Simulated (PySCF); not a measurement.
Gas-phase reaction: BH2F + 2 BF ⇌ 2 BH + BF3

Computed with PySCF and rigid-rotor harmonic-oscillator thermochemistry at 1 bar. † marks an energy on the PBE0/def2-TZVP geometry and frequencies. MP2 and CCSD(T) freeze the core. All species are closed-shell singlets. BH2F: computed as isolated molecules; such fragments, hydroxides, amides, oligomers or adducts are transient or little studied in the gas. MP2 isn't extrapolated to the basis-set limit. CCSD(T) isn't extrapolated to the basis-set limit.

| level | ΔH°(298 K), kJ |
|---|---|
| BLYP/def2-TZVP† | 303 |
| CCSD(T)/def2-SVP† | [?] |
| CCSD(T)/def2-TZVPP† | 266 |
| MP2/def2-TZVPP† | 288 |
| PBE0/def2-SVP† | [?] |
| r2SCAN/def2-TZVP† | [?] |
| ωB97X-V/def2-TZVP† | 289 |

Task: Complete the blanks.

Result: 
- CCSD(T)/def2-SVP†, ΔH°(298 K), kJ: 263
- PBE0/def2-SVP†, ΔH°(298 K), kJ: 284
- r2SCAN/def2-TZVP†, ΔH°(298 K), kJ: 301
